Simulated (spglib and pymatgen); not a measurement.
Space group P3m1 (No. 156); a = b = 3.9821 Å, c = 6.8239 Å, α = β = 90.00°, γ = 120.00°

| atom | site | symmetry | x | y | z |
|---|---|---|---|---|---|
| Na | 1a | 3m. | 0.0000 | 0.0000 | 0.0262 |
| Li | 1b | 3m. | 0.3333 | 0.6667 | 0.3567 |
| Zn | 1c | 3m. | 0.6667 | 0.3333 | 0.6116 |
| S | 1b | 3m. | 0.3333 | 0.6667 | 0.7338 |
| S | 1c | 3m. | 0.6667 | 0.3333 | 0.2717 |

All Li atoms are moved by 0.15 Å along [111], the rest is kept.

Problem. Which space group has the crystal after this change?

Solution. Triclinic, point group 1 (order 1, from 6), Pearson symbol aP5. (No energy is implied.) Sites in one of the equivalent settings:

Space group P1 (No. 1); a = b = 3.9821 Å, c = 6.8239 Å, α = β = 90.00°, γ = 120.00°

```
atom  site  symmetry       x       y       z
----  ----  --------  ------  ------  ------
Na      1a         1  0.0000  0.0000  0.0262
Li      1a         1  0.3523  0.6857  0.3756
Zn      1a         1  0.6667  0.3333  0.6116
S       1a         1  0.3333  0.6667  0.7338
S       1a         1  0.6667  0.3333  0.2717
```

Coordinates from mp-1220972 of the Materials Project (computed, not measured). By spglib and pymatgen, symprec 0.01 Å.
